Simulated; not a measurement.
The structure below was handed to an optimiser as a first guess. [Ga(Me)2(NH2)]+ (intended: bonds 2 C–Ga, 6 C–H, 1 Ga–N, 2 H–N), every atom displaced at random, sigma 0.10 A.

```xyz
12

Ga    -0.0380    -0.1803    -0.1537
C     -1.3501    -1.3179    -0.0993
H     -0.9651    -2.1851    -0.5286
H     -2.2196    -1.0304    -0.6461
H     -1.6935    -1.7482     1.0748
C      0.0918     1.8413    -0.6907
H      0.8000     1.7397    -1.7834
H      0.6520     2.5702    -0.1513
H     -0.7345     2.0558    -1.2877
N      1.3121    -0.4381     1.2434
H      2.3100     0.0913     1.4199
H      1.8348    -1.3984     1.6027
```
Charge +1, spin multiplicity 2.

Calculation: PBE0/def2-TZVP, unrestricted.

After 25 energy evaluations the energy has fallen by 3.31 eV and the intended bonds are there. Against the start: Newly counted as bonds: C2–H5 (1.30 → 1.09 Å), C6–H7 (1.31 → 1.09 Å). The end point (C2v): minimum.

Final geometry:
```xyz
12

Ga    -0.1632     0.0525    -0.1128
C     -1.4305    -1.4024     0.0764
H     -0.9869    -2.3336    -0.2818
H     -2.3251    -1.1793    -0.5052
H     -1.7016    -1.5281     1.1266
C      0.2586     1.7786    -0.8880
H      1.1561     1.7022    -1.5050
H      0.4416     2.5090    -0.0973
H     -0.5776     2.1116    -1.5033
N      1.4611    -0.4691     1.0120
H      1.5983    -0.2419     1.9992
H      2.2690    -0.9997     0.6792
```

Another start of this set ends 0.55 eV lower at this level (bonds 2 C–Ga, 5 C–H, 1 Ga–N, 3 H–N; Cs). At the end point <S²> = 0.76. Bonds are judged by distance (1.2 times the sum of covalent radii, 1.32 for bridging hydrogen, 1.5 where pieces are held stiffly; atoms across a flat four-ring of two O, N, S or halogen bridges, and doubly bridged s-block atoms, are not joined).
